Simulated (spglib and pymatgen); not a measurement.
Space group Cmcm (No. 63); a = 4.4532 Å, b = 11.2839 Å, c = 7.4392 Å, α = 90.00°, β = 90.00°, γ = 90.00°

```
atom  site  symmetry       x       y       z
----  ----  --------  ------  ------  ------
Ca      4c       m2m  0.0000  0.0698  0.7500
Sn      8f       m..  0.0000  0.6416  0.0455
Pd      4c       m2m  0.0000  0.2029  0.2500
```

Q: Describe the stacking of atomic layers parallel to (011) and the surface mesh of an ideal cut.

A: Surface mesh 4.453 Å × 13.515 Å, angle 90.0°, area 60.19 Å². The stacking repeats (up to a lateral shift) every 3.105 Å. Layers (atoms within 0.1 Å grouped), per mesh:

| layer | height (Å) | atoms | gap to next (Å) |
|---|---|---|---|
| 1 | 0.02 | Sn Ca | 0.54 |
| 2 | 0.57 | Sn | 0.30 |
| 3 | 0.87 | Pd | 0.59 |
| 4 | 1.45 | Pd | 0.30 |
| 5 | 1.76 | Sn | 0.54 |
| 6 | 2.30 | Ca Sn | 0.82 |

Coordinates from mp-11958 of the Materials Project (computed, not measured). Analysis: spglib and pymatgen, 0.01 Å.
